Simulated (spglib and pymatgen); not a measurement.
An unreduced description of a crystal follows.

```yaml
crystal:
  lattice:
    - [0.00000, 4.02460, 12.03111]
    - [0.00000, 4.02460, -6.01556]
    - [-3.48541, 2.01230, -12.03111]
  atoms:
    - { symbol: Cl, position: [0.84432, 0.31308, 0.51355] }
    - { symbol: Cl, position: [0.79347, 0.81308, 0.96270] }
    - { symbol: Cl, position: [0.34432, 0.53074, 0.65472] }
    - { symbol: Cl, position: [0.43464, 0.03074, 0.24504] }
    - { symbol: Cl, position: [0.29347, 0.13244, 0.55302] }
    - { symbol: Cl, position: [0.93464, 0.63244, 0.69419] }
    - { symbol: Li, position: [0.12477, 0.89146, 0.10387] }
    - { symbol: Li, position: [0.62477, 0.39146, 0.10387] }
    - { symbol: Sn, position: [0.93025, 0.08598, 0.10387] }
    - { symbol: Sn, position: [0.43025, 0.58598, 0.10387] }
```

Reduce this cell to its standard setting and name the space group.

Trigonal, point group 3m, Pearson symbol hR10; the primitive cell holds 10 atoms. Sites, in one of the equivalent choices of origin:

Space group R3c, hexagonal axes (No. 161); a = 6.971 Å, b = 6.971 Å, c = 18.047 Å, α = 90.00°, β = 90.00°, γ = 120.00°

```json
[
 {"atom": "Li", "site": "6a", "symmetry": "3.", "x": "0.0000", "y": "0.0000", "z": "0.3064"},
 {"atom": "Sn", "site": "6a", "symmetry": "3.", "x": "0.0000", "y": "0.0000", "z": "0.0009"},
 {"atom": "Cl", "site": "18b", "symmetry": "1", "x": "0.0132", "y": "0.4360", "z": "0.0737"}
]
```

Coordinates from mp-998591 of the Materials Project (computed, not measured). (spglib and pymatgen; tolerance 0.01 Å.)
